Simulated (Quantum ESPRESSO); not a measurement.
Field gradients of Rb2NaBiCl6 from a PBE PAW density (pw.x of a modified build of Quantum ESPRESSO, JTH datasets) with the all-electron reconstruction of Petrilli and co-workers, 30 Ha, k-mesh 4×4×4 through Γ:

```yaml
crystal:
  lattice:
    - [0.00000, 5.47602, 5.47602]
    - [5.47602, 0.00000, 5.47602]
    - [5.47602, 5.47602, 0.00000]
  atoms:
    - { symbol: Rb, position: [0.75000, 0.75000, 0.75000] }
    - { symbol: Rb, position: [0.25000, 0.25000, 0.25000] }
    - { symbol: Na, position: [0.50000, 0.50000, 0.50000] }
    - { symbol: Bi, position: [0.00000, 0.00000, 0.00000] }
    - { symbol: Cl, position: [0.75224, 0.24776, 0.24776] }
    - { symbol: Cl, position: [0.24776, 0.75224, 0.75224] }
    - { symbol: Cl, position: [0.24776, 0.75224, 0.24776] }
    - { symbol: Cl, position: [0.75224, 0.24776, 0.75224] }
    - { symbol: Cl, position: [0.24776, 0.24776, 0.75224] }
    - { symbol: Cl, position: [0.75224, 0.75224, 0.24776] }
```
Geometry: a computed entry of the Materials Project; it was not checked against measured cells. It is Rb2NaBiCl6 in Fm-3m; whether this form has been observed was not checked. Stability against distortions was not tested.

Vzz is the sum of three terms, each taken along its main axis: the smooth valence density, the ions (nucleus and frozen core) with the augmentation charges of all other spheres, and the all-electron minus smooth density in the atom's own sphere. The split hangs on the datasets.  Cores are frozen. Against all-electron runs on small test molecules, this scheme's |Vzz| missed by −3 to −9 % on Cl.

```csv
site,smooth valence density,ions and other spheres,own sphere,Vzz (a.u.)
"Cl (atoms 5, 6, 7, 8, 9, 10)",-0.074,0.145,…,…
```

Question: Fill in the missing entries.

Answer: 
- Cl (atoms 5, 6, 7, 8, 9, 10), own sphere: 0.885
- Cl (atoms 5, 6, 7, 8, 9, 10), Vzz (a.u.): 0.955
